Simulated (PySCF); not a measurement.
Gas-phase reaction: GaH3.NH3 + 2 GaH ⇌ 2 GaH3 + GaNH2

Method: PySCF energies (xtb for GFN2) plus ideal-gas RRHO corrections (1 bar). † marks an energy on the PBE0/def2-TZVP geometry and frequencies; other levels use their own. CCSD(T) freezes the core. All species are closed-shell singlets. Ga: all electrons, no relativistic terms. Adducts (GaH3.NH3) have no counterpoise correction, and HF, PBE, BLYP, B3LYP and PBE0 lack dispersion. GaH3.NH3, GaH, GaH3, GaNH2: computed as isolated molecules; such fragments, hydroxides, amides, oligomers or adducts are transient or little studied in the gas. CCSD(T) isn't extrapolated to the basis-set limit.

GFN2-xTB gives ΔH°(298 K) = 14 kJ.

Question: What do LDA/def2-TZVP†, CCSD(T)/def2-TZVPP†, r2SCAN/def2-TZVP† give?

Answer: LDA/def2-TZVP†: -72 kJ; CCSD(T)/def2-TZVPP†: -64 kJ; r2SCAN/def2-TZVP†: -78 kJ. For scale, ΔH°(298 K) is 14 kJ at this level, -58 kJ at ωB97M-V/def2-TZVP†, and runs from -85 to 14 kJ over the 20 levels computed († marks an energy on the PBE0/def2-TZVP geometry).
